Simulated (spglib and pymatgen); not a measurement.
Total pair distribution g(r) of the ideal crystal, all pairs weighted alike, broadened by a Gaussian of σ = 0.08 Å:

(r (Å), g(r)): (2.4, 0.00); (2.5, 0.17); (2.6, 1.39); (2.7, 2.50); (2.8, 1.69); (2.9, 0.92); (3.0, 0.55); (3.1, 0.88); (3.2, 0.44); (3.3, 0.45); (3.4, 2.34); (3.5, 4.15); (3.6, 2.14); (3.7, 0.77); (3.8, 1.87); (3.9, 2.23); (4.0, 1.59); (4.1, 0.95); (4.2, 0.18); (4.3, 0.01); (4.4, 0.00); (4.5, 0.00); (4.6, 0.01); (4.7, 0.13); (4.8, 0.83); (4.9, 1.77); (5.0, 1.32); (5.1, 1.13); (5.2, 1.20); (5.3, 0.54); (5.4, 0.66); (5.5, 0.76); (5.6, 0.54); (5.7, 0.37); (5.8, 1.21); (5.9, 2.74); (6.0, 2.23)

Question: Pick the candidate that matches the pair distribution.
A. BaGaH5, P2₁ (No. 4), a = 5.0135 Å, b = 4.5870 Å, c = 8.6256 Å, α = γ = 90.00°, β = 90.15°
B. BaGaH5, Pmn2₁ (No. 31), a = 5.0110 Å, b = 8.6655 Å, c = 4.5858 Å, α = β = γ = 90.00°
C. Ba3Al3Ga2, P6₃/mmc (No. 194), a = b = 5.9559 Å, c = 14.8071 Å, α = β = 90.00°, γ = 120.00°
D. Ba3GaN3, P6₃/m (No. 176), a = b = 8.0799 Å, c = 5.7914 Å, α = β = 90.00°, γ = 120.00°

Answer: C, Ba3Al3Ga2, P6₃/mmc (No. 194), a = b = 5.9559 Å, c = 14.8071 Å, α = β = 90.00°, γ = 120.00°

Other candidates: Ba3GaN3, DFT-relaxed, Materials Project mp-1029573; BaGaH5, DFT-relaxed, Materials Project mp-1540000; BaGaH5, DFT-relaxed, Materials Project mp-1103816.

Structure: Materials Project mp-569218, relaxed with DFT. (spglib and pymatgen; tolerance 0.01 Å.)
